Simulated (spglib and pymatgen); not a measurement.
**HfBe2 in P6/mmm**

Space group P6/mmm (No. 191); a = 3.7795 Å, b = 3.7795 Å, c = 3.1700 Å, α = 90.00°, β = 90.00°, γ = 120.00°

```csv
atom,site,symmetry,x,y,z
Hf,1a,6/mmm,0.0000,0.0000,0.0000
Be,2d,-6m2,0.3333,0.6667,0.5000
```

Problem. What layers does a cut along (001) meet, and what is the surface unit cell?

Solution. Surface mesh 3.779 Å × 3.779 Å, angle 120.0°, area 12.37 Å². The stacking repeats (up to a lateral shift) every 3.170 Å. Layers (atoms within 0.1 Å grouped), per mesh:

```json
[
 {"layer": "1", "height (Å)": "0.00", "atoms": "Hf", "gap to next (Å)": "1.58"},
 {"layer": "2", "height (Å)": "1.58", "atoms": "Be2", "gap to next (Å)": "1.58"}
]
```

Coordinates from mp-2553 of the Materials Project (computed, not measured). Worked out with spglib and pymatgen to 0.01 Å.
